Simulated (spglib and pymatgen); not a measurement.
Space group Fm-3m (No. 225); a = 8.4660 Å, b = 8.4660 Å, c = 8.4660 Å, α = 90.00°, β = 90.00°, γ = 90.00°

| atom | site | symmetry | x | y | z |
|---|---|---|---|---|---|
| Rb | 8c | -43m | 0.2500 | 0.2500 | 0.2500 |
| Na | 4b | m-3m | 0.5000 | 0.5000 | 0.5000 |
| Co | 4a | m-3m | 0.0000 | 0.0000 | 0.0000 |
| F | 24e | 4m.m | 0.0000 | 0.0000 | 0.2228 |

### Question
With the formal charges Rb +1, Na +1, Co +3, F -1, give the electrostatic site potentials and the Ewald energy per formula unit.

### Answer
Ewald energy -97.56 eV per Rb2NaCoF6 (-9413 kJ/mol). Potentials: Rb (8c) -9.10 V, Na (4b) -12.14 V, Co (4a) -31.01 V, F (24e) 11.96 V (zero of potential: the cell average). This is the point-charge term alone, without repulsion, polarisation or covalency.

Coordinates from mp-559563 of the Materials Project (computed, not measured). (spglib and pymatgen; tolerance 0.01 Å.)
